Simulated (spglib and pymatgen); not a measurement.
```cif
data_Cu4Na2O6
_chemical_formula_sum 'Na2 Cu4 O6'
_space_group_name_H-M_alt 'Pmmn :1'
_space_group_IT_number 59
_space_group_name_Hall 'P 2 2ab -1ab'
_cell_length_a 3.79245
_cell_length_b 10.08252
_cell_length_c 3.91570
_cell_angle_alpha 90.000
_cell_angle_beta 90.000
_cell_angle_gamma 90.000
loop_
_space_group_symop_operation_xyz
  'x, y, z'
  '-x, -y, z'
  'x+1/2, -y+1/2, -z'
  '-x+1/2, y+1/2, -z'
  '-x+1/2, -y+1/2, -z'
  'x+1/2, y+1/2, -z'
  '-x, y, z'
  'x, -y, z'
loop_
_atom_site_label
_atom_site_type_symbol
_atom_site_symmetry_multiplicity
_atom_site_Wyckoff_symbol
_atom_site_fract_x
_atom_site_fract_y
_atom_site_fract_z
_atom_site_occupancy
Na1 Na 2 a 0.00000 0.00000 0.69572 1
Cu1 Cu 4 e 0.50000 0.15859 0.15665 1
O1 O 4 e 0.00000 0.17995 0.09053 1
O2 O 2 b 0.50000 0.00000 0.39224 1
```

Question: List the strongest reflections for neutron radiation (λ = 1.5401 Å).

Answer: Simulated powder pattern, neutron, λ = 1.5401 Å (kinematic, ideal powder, no thermal factors, coherent scattering alone; the 30 strongest lines at most, above 1 %, up to 2θ = 90°):

```tsv
2θ (°)	d (Å)	I/Imax (%)	hkl
22.68	3.916	40	(001)
24.36	3.650	43	(011)
25.06	3.550	13	(110)
28.84	3.092	77	(021)
32.84	2.724	47	(101)
35.15	2.550	76	(031)
37.48	2.397	13	(121)
42.61	2.119	28	(041)
47.92	1.896	85	(200)
53.64	1.707	17	(201)
54.15	1.692	80	(032)
54.47	1.683	20	(211)
54.55	1.680	61	(060)
56.73	1.621	15	(151)
56.90	1.617	46	(221)
59.79	1.545	39	(132)
60.80	1.522	60	(231)
65.07	1.432	38	(142)
65.15	1.430	30	(161)
66.04	1.413	27	(241)
69.76	1.347	16	(170)
73.01	1.294	12	(013)
75.18	1.262	100	(232)
75.51	1.258	77	(260)
79.86	1.200	15	(081)
80.05	1.197	15	(261)
83.27	1.159	15	(043)
83.31	1.159	20	(133)
84.63	1.144	15	(181)
89.30	1.096	16	(053)
```

The structure is the DFT-relaxed one (GGA, GGA+U or r2SCAN) of Materials Project entry mp-1101698. By spglib and pymatgen, symprec 0.01 Å.
